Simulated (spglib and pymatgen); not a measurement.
Film: YS, Fm-3m (No. 225), a = b = c = 5.5250 Å, α = β = γ = 90.00°.

Substrate: ZnO, P6₃mc (No. 186), a = b = 3.2373 Å, c = 5.2221 Å, α = β = 90.00°, γ = 120.00°; face (100).

Problem. Find a small coincidence cell for low-index faces of YS on ZnO (100), and its misfit.

Solution. Several could match; the one computed here: lattice matching after Zur and McGill, cells up to 250 Å², about 3 % in length and 1 % in angle, strain as put on the film; geometry alone, chemistry at the interface ignored.

| film face | film meshes | substrate meshes | area (Å²) | side 1 (Å) | side 2 (Å) | angle (°) | strain 1 (%) | strain 2 (%) |
|---|---|---|---|---|---|---|---|---|
| (001) | 11 | 10 | 169.1 | 12.29 | 14.26 | 74.7 | -0.5 | +1.2 |
| (110) | 7 | 9 | 152.2 | 9.71 | 16.00 | 78.3 | +1.5 | -0.7 |
| (111) | none | – | – | – | – | – | – | – |
| (211) | 4 | 9 | 152.2 | 9.71 | 15.67 | 90.0 | +1.5 | +0.3 |

ZnO: The structure is the DFT-relaxed one (GGA, GGA+U or r2SCAN) of Materials Project entry mp-2133.

The structure is the DFT-relaxed one (GGA, GGA+U or r2SCAN) of Materials Project entry mp-1534. (spglib and pymatgen; tolerance 0.01 Å.)
